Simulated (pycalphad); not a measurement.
An equivalent pycalphad script:

```python
from pycalphad import Database, equilibrium, calculate, variables as v
import numpy as np
db = Database('COST507.tdb')
comps = ['SN', 'ZN', 'VA']
phases = ['BCT_A5', 'HCP_ZN', 'LIQUID']
eq = equilibrium(db, comps, phases, {v.X('ZN'): 0.559, v.T: np.arange(900, 299, -10), v.P: 101325, v.N: 1}, output=['HM', 'SM'])
```

Computed with pycalphad from the COST 507 light-alloy database (1999), at 1 atm. These are 1990s assessments: newer ones move some temperatures and phases. Amounts are mole fractions of atoms.

Results at three of the temperatures:

```
T = 740.00 K, P = 101325 Pa, N = 1 mol of atoms
G = -44665 J/mol, H = 23008 J/mol, S = 91.45 J/(mol K)  (SER reference)
chemical potentials (J/mol): Sn -51654, Zn -39152
phase             fraction      x(Sn)      x(Zn)
LIQUID              1.0000     0.4410     0.5590
```

```
T = 610.00 K, P = 101325 Pa, N = 1 mol of atoms
G = -33124 J/mol, H = 18246 J/mol, S = 84.21 J/(mol K)  (SER reference)
chemical potentials (J/mol): Sn -38761, Zn -28677
phase             fraction      x(Sn)      x(Zn)
LIQUID              0.8988     0.4904     0.5096
HCP_ZN              0.1012     0.0019     0.9981
```

```
T = 400.00 K, P = 101325 Pa, N = 1 mol of atoms
G = -18758 J/mol, H = 2740 J/mol, S = 53.75 J/(mol K)  (SER reference)
chemical potentials (J/mol): Sn -20916, Zn -17055
phase             fraction      x(Sn)      x(Zn)
HCP_ZN              0.5574   8.61e-05     0.9999
BCT_A5              0.4426     0.9962     0.0038
```

Changes of the phase set, refined by bisection:

```json
[
 {"T (K)": "619.8", "phases above": "liquid", "phases below": "hcp (Zn) + liquid"},
 {"T (K)": "471.7", "phases above": "hcp (Zn) + liquid", "phases below": "bct (Sn) + hcp (Zn)"}
]
```

HCP_ZN is hcp (Zn); BCT_A5 is bct (Sn).
